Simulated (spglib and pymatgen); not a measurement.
# Y2Fe17C3 structure problem

Space group R-3m, hexagonal axes (No. 166); a = b = 8.6445 Å, c = 12.4708 Å, α = β = 90.00°, γ = 120.00°

```
atom  site  symmetry       x       y       z
----  ----  --------  ------  ------  ------
Y       6c        3m  0.0000  0.0000  0.3421
Fe      9d      .2/m  0.5000  0.5000  0.5000
Fe     18f        .2  0.0000  0.2841  0.0000
Fe     18h        .m  0.5036  0.0072  0.1532
Fe      6c        3m  0.0000  0.0000  0.0952
C       9e      .2/m  0.0000  0.5000  0.0000
```

List the strongest reflections for Cu Kα radiation (λ = 1.54184 Å).

Simulated powder pattern, Cu Kα, λ = 1.54184 Å (kinematic, ideal powder, no thermal factors, no anomalous dispersion; the 30 strongest lines at most, above 1 %, up to 2θ = 90°):

| 2θ (°) | d (Å) | I/Imax (%) | hkl |
|---|---|---|---|
| 13.80 | 6.419 | 8.5 | (1 0 -1 1) |
| 29.82 | 2.996 | 19 | (1 1 -2 3) |
| 31.07 | 2.878 | 5.8 | (1 0 -1 4) |
| 32.45 | 2.759 | 6.3 | (2 1 -3 1) |
| 34.82 | 2.577 | 5.2 | (1 2 -3 2) |
| 35.99 | 2.495 | 33 | (3 0 -3 0) |
| 37.54 | 2.396 | 28 | (0 2 -2 4) |
| 41.80 | 2.161 | 81 | (2 2 -4 0) |
| 42.24 | 2.140 | 100 | (3 0 -3 3)+(0 3 -3 3) |
| 43.18 | 2.095 | 16 | (2 1 -3 4) |
| 43.54 | 2.078 | 40 | (0006) |
| 43.61 | 2.076 | 19 | (2 0 -2 5) |
| 47.41 | 1.917 | 47 | (2 2 -4 3) |
| 48.61 | 1.873 | 13 | (1 1 -2 6) |
| 48.66 | 1.871 | 8.3 | (1 2 -3 5) |
| 49.23 | 1.851 | 9.6 | (4 0 -4 1) |
| 50.94 | 1.793 | 8.7 | (0 4 -4 2) |
| 55.50 | 1.656 | 7.2 | (2 3 -5 2) |
| 60.93 | 1.520 | 14 | (1 4 -5 3)+(4 1 -5 3) |
| 61.51 | 1.508 | 10 | (2 1 -3 7) |
| 61.66 | 1.504 | 11 | (3 2 -5 4) |
| 61.94 | 1.498 | 17 | (2 2 -4 6) |
| 68.99 | 1.361 | 11 | (3 3 -6 3) |
| 73.51 | 1.288 | 5.9 | (2 4 -6 4) |
| 76.32 | 1.248 | 19 | (6 0 -6 0) |
| 77.14 | 1.236 | 6.6 | (3 2 -5 7) |
| 77.28 | 1.235 | 5.2 | (5 1 -6 4) |
| 77.58 | 1.231 | 5.0 | (4 2 -6 5) |
| 79.04 | 1.211 | 17 | (3 0 -3 9)+(0 3 -3 9) |
| 80.12 | 1.198 | 5.2 | (0 4 -4 8) |

Coordinates from mp-1190821 of the Materials Project (computed, not measured). (spglib and pymatgen; tolerance 0.01 Å.)
